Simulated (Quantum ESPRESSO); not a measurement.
Output of a Quantum ESPRESSO run (abridged):

```
     G-vector sticks info
     --------------------
     sticks:   dense  smooth     PW     G-vecs:    dense   smooth      PW
     Sum        2583    2071    579               177815   127265   18509

     bravais-lattice index     =            0
     lattice parameter (alat)  =      13.6784  a.u.
     unit-cell volume          =    3723.0715 (a.u.)^3
     number of atoms/cell      =           28
     number of atomic types    =            2
     number of electrons       =       220.00
     number of Kohn-Sham states=          132
     kinetic-energy cutoff     =      40.0000  Ry
     charge density cutoff     =     200.0000  Ry
     scf convergence threshold =      1.0E-10
     mixing beta               =       0.7000
     number of iterations used =            8  plain     mixing
     Exchange-correlation= SLA  PW   PSX  PSC
                           (   1   4  10   8   0   0   0)

     crystal axes: (cart. coord. in units of alat)
               a(1) = (   1.000000   0.000000   0.000000 )
               a(2) = (   0.495771   0.869345   0.000000 )
               a(3) = (   0.022339   0.005801   1.673404 )

     reciprocal axes: (cart. coord. in units 2 pi/alat)
               b(1) = (  1.000000 -0.570281 -0.011372 )
               b(2) = (  0.000000  1.150291 -0.003988 )
               b(3) = (  0.000000  0.000000  0.597584 )

     ./mg_pbesol_v1.4.uspp.F.UPF
     Pseudo is Ultrasoft, Zval = 10.0
     Using radial grid of  821 points,  7 beta functions with:
     Q(r) pseudized with  8 coefficients,  rinner =    1.200   1.200   1.200
                                                       1.200   1.200

     ./si_pbesol_v1.uspp.F.UPF
     Pseudo is Ultrasoft + core correction, Zval =  4.0
     Using radial grid of  899 points,  6 beta functions with:
     Q(r) pseudized with  8 coefficients,  rinner =    0.900   0.900   0.900
                                                       0.900   0.900

   [... lines left out ...]
        27        Si     tau(  27) = (   0.3233666   0.3832479   0.8419331  )
        28        Si     tau(  28) = (   0.3212487   0.3656117   0.4786438  )

     number of k points=     9  Gaussian smearing, width (Ry)=  0.0073
                       cart. coord. in units 2pi/alat
        k(    1) = (   0.1666667   0.0966682   0.1468361), wk =   0.2222222
        k(    2) = (   0.1666667   0.0966682  -0.1519561), wk =   0.2222222
        k(    3) = (   0.1666667  -0.6701922   0.1494946), wk =   0.2222222
        k(    4) = (   0.1666667  -0.6701922  -0.1492975), wk =   0.2222222
        k(    5) = (   0.1666667  -0.2867620   0.1481654), wk =   0.2222222
        k(    6) = (   0.1666667  -0.2867620  -0.1506268), wk =   0.2222222
        k(    7) = (  -0.5000000   0.4768557   0.1544175), wk =   0.2222222
        k(    8) = (  -0.5000000   0.4768557  -0.1443747), wk =   0.2222222
        k(    9) = (  -0.5000000  -0.2900047   0.1570760), wk =   0.2222222

     Dense  grid:   177815 G-vectors     FFT dimensions: (  64,  64, 108)

     Smooth grid:   127265 G-vectors     FFT dimensions: (  60,  60,  96)

     Initial potential from superposition of free atoms

     starting charge     214.5894, renormalised to     220.0000
     Self-consistent Calculation

     iteration #  1     ecut=    40.00 Ry     beta= 0.70
     Davidson diagonalization with overlap
     ethr =  1.00E-02,  avg # of iterations =  6.1

     total energy              =   -2346.67315729 Ry
     estimated scf accuracy    <       3.33727196 Ry

     iteration #  2     ecut=    40.00 Ry     beta= 0.70
     Davidson diagonalization with overlap
     ethr =  1.52E-03,  avg # of iterations =  2.4

     total energy              =   -2347.15906720 Ry
     estimated scf accuracy    <       1.97731692 Ry

     iteration #  3     ecut=    40.00 Ry     beta= 0.70
     Davidson diagonalization with overlap
     ethr =  8.99E-04,  avg # of iterations =  3.3

     total energy              =   -2347.03260397 Ry
     estimated scf accuracy    <       5.59211962 Ry

   [... 12 blocks of this kind left out ...]

     iteration # 16     ecut=    40.00 Ry     beta= 0.70
     Davidson diagonalization with overlap
     ethr =  1.27E-11,  avg # of iterations =  2.0

     total energy              =   -2347.78309895 Ry
     estimated scf accuracy    <          3.8E-10 Ry

     iteration # 17     ecut=    40.00 Ry     beta= 0.70
     Davidson diagonalization with overlap
     ethr =  1.73E-13,  avg # of iterations =  5.1
     End of self-consistent calculation

          k = 0.1667 0.0967 0.1468 ( 15904 PWs)   bands (ev):

   -69.2688 -69.2360 -69.1951 -69.1789 -69.1616 -69.1611 -69.1541 -69.1048
   -69.0935 -69.0893 -69.0499 -69.0437 -68.9971 -68.9934 -68.9341 -68.9170
   -68.8678 -68.8213 -36.2380 -36.2267 -36.2256 -36.2048 -36.1931 -36.1920
   -36.1716 -36.1545 -36.1497 -36.1477 -36.1390 -36.1341 -36.1338 -36.1324
   -36.1245 -36.1235 -36.1217 -36.1160 -36.1136 -36.1126 -36.1069 -36.0711
   -36.0672 -36.0624 -36.0612 -36.0598 -36.0584 -36.0519 -36.0441 -36.0406
   -36.0208 -36.0193 -36.0117 -36.0047 -36.0035 -35.9996 -35.9733 -35.9651
   -35.9636 -35.9582 -35.9534 -35.9474 -35.9051 -35.9005 -35.8927 -35.8915
   -35.8853 -35.8725 -35.8408 -35.8389 -35.8235 -35.7956 -35.7844 -35.7827
    -3.5932  -2.8464  -2.1562  -1.7343  -1.4127  -1.0793  -0.9741  -0.6050
     0.0373   0.6642   1.4786   1.7947   1.9373   1.9924   2.3135   2.5044
     2.7058   2.8558   2.9131   3.1223   3.1953   3.2885   3.4475   3.6613
     3.8113   4.0716   4.4282   4.6388   4.7541   4.9286   5.3025   5.4549
     5.6018   5.6727   5.7614   5.9910   6.3538   6.9842   7.2157   7.3203
     7.3839   7.6898   7.8715   7.9709   8.1425   8.4851   8.5240   8.6440
     8.8105   9.0345   9.1206   9.2378   9.2959   9.5186   9.5585   9.8635
     9.9660  10.0791  10.2409  10.2569

          k = 0.1667 0.0967-0.1520 ( 15884 PWs)   bands (ev):

   -69.2688 -69.2360 -69.1951 -69.1789 -69.1616 -69.1611 -69.1541 -69.1048
   -69.0935 -69.0893 -69.0499 -69.0437 -68.9971 -68.9934 -68.9341 -68.9170
   -68.8678 -68.8213 -36.2380 -36.2267 -36.2256 -36.2048 -36.1931 -36.1920
   -36.1716 -36.1545 -36.1497 -36.1477 -36.1390 -36.1341 -36.1338 -36.1324
   -36.1245 -36.1235 -36.1217 -36.1160 -36.1136 -36.1126 -36.1069 -36.0711
   -36.0672 -36.0624 -36.0612 -36.0598 -36.0584 -36.0519 -36.0441 -36.0406
   -36.0208 -36.0193 -36.0117 -36.0047 -36.0035 -35.9996 -35.9733 -35.9651
   -35.9636 -35.9582 -35.9534 -35.9474 -35.9051 -35.9005 -35.8927 -35.8915
   -35.8853 -35.8725 -35.8408 -35.8389 -35.8235 -35.7956 -35.7844 -35.7827
    -3.5907  -2.8653  -2.0920  -1.7656  -1.4476  -1.0458  -1.0266  -0.5652
   [... lines left out ...]
     the Fermi energy is     6.8176 ev
!    total energy              =   -2347.78309895 Ry
   [... lines left out ...]

     convergence has been achieved in  17 iterations

     Forces acting on atoms (cartesian axes, Ry/au):

     atom    1 type  1   force =     0.00045430    0.00881585   -0.00406636
     atom    2 type  1   force =     0.00792453    0.00290365    0.00835319
     atom    3 type  1   force =    -0.00998679    0.01614982   -0.02301857
     atom    4 type  1   force =    -0.00644112    0.00032132    0.01218762
     atom    5 type  1   force =     0.01003338    0.00615650    0.01548745
     atom    6 type  1   force =    -0.00996458   -0.00412188    0.00016837
   [... 17 lines left out ...]
     atom   24 type  2   force =    -0.01956587   -0.01996797   -0.02528137
     atom   25 type  2   force =     0.00542458    0.02010304   -0.02175869
     atom   26 type  2   force =    -0.03357736   -0.00207038    0.02083432
     atom   27 type  2   force =     0.01104645   -0.01195928   -0.00177129
     atom   28 type  2   force =     0.01079107    0.02144284    0.02786275

     Total force =     0.116828     Total SCF correction =     0.000025

          total   stress  (Ry/bohr**3)                   (kbar)     P=       -9.49
  -0.00000105   0.00000340   0.00000454           -0.15        0.50        0.67
   0.00000340  -0.00003639   0.00000764            0.50       -5.35        1.12
   0.00000454   0.00000764  -0.00015615            0.67        1.12      -22.97

   JOB DONE.
```

Problem. Write an input that gives this output.

Solution. Other spellings and defaults could give the same log, and not every line can be read from it. The input that was run (DFT, PBEsol, plane waves, GBRV 1.5 ultrasoft (PBESOL) pseudopotentials):

```fortran
&control
   calculation = 'scf',
   prefix = 'pwscf',
   outdir = './work',
   pseudo_dir = './',
   tprnfor = .true.,
   tstress = .true.,
/
&system
   ibrav = 0,
   nat = 28,
   ntyp = 2,
   ecutwfc = 40,
   ecutrho = 200,
   occupations = 'smearing',
   smearing = 'gauss',
   degauss = 0.0073499,
/
&electrons
   conv_thr = 1.0d-10,
/
ATOMIC_SPECIES
Mg    24.3050  mg_pbesol_v1.4.uspp.F.UPF
Si    28.0850  si_pbesol_v1.uspp.F.UPF
ATOMIC_POSITIONS crystal
Mg    0.3495820000    0.1467760000    0.6754390000
Mg    0.7703000000    0.8399570000    0.5197890000
Mg    0.1614950000    0.6764110000    0.6841680000
Mg    0.0397970000    0.0934280000    0.5146550000
Mg    0.4525100000    0.7714510000    0.8038210000
Mg    0.5193200000    0.3451920000    0.5139340000
Mg    0.8164390000    0.7952420000    0.1750580000
Mg    0.4404580000    0.0234400000    0.0089070000
Mg    0.0399450000    0.1442370000    0.1802860000
Mg    0.7141980000    0.5089250000    0.0009740000
Mg    0.4583210000    0.3364290000    0.1800520000
Mg    0.1936410000    0.7354620000    0.0066350000
Mg    0.7204530000    0.5125190000    0.3479180000
Mg    0.5019000000    0.3403650000    0.8589360000
Mg    0.4241080000    0.0315260000    0.3569610000
Mg    0.0153820000    0.1135880000    0.8386770000
Mg    0.1830420000    0.7464300000    0.3499590000
Mg    0.7882590000    0.4757480000    0.6702910000
Si    0.7865320000    0.0696060000    0.0162670000
Si    0.7808520000    0.1008690000    0.3490000000
Si    0.4423960000    0.7407020000    0.5473510000
Si    0.7849340000    0.8632320000    0.8558750000
Si    0.4402390000    0.7615300000    0.1768260000
Si    0.7674840000    0.0958340000    0.6925210000
Si    0.1144440000    0.4073910000    0.0482720000
Si    0.0919920000    0.4671290000    0.8379700000
Si    0.0952330000    0.4374890000    0.5031260000
Si    0.1073040000    0.4186510000    0.2860300000
K_POINTS automatic
3 3 2  1 1 1
CELL_PARAMETERS angstrom
   7.2383100000     0.0000000000     0.0000000000
   3.5885470000     6.2925920000     0.0000000000
   0.1616930000     0.0419920000    12.1126180000
```

The starting cell comes from a database of computed structures (which also holds hypothetical and non-ambient phases and stackings), without a prior relaxation at this level. Its atoms were displaced at random from the sites of space group no. 1. Forces in this geometry exceed 1 eV/Å.
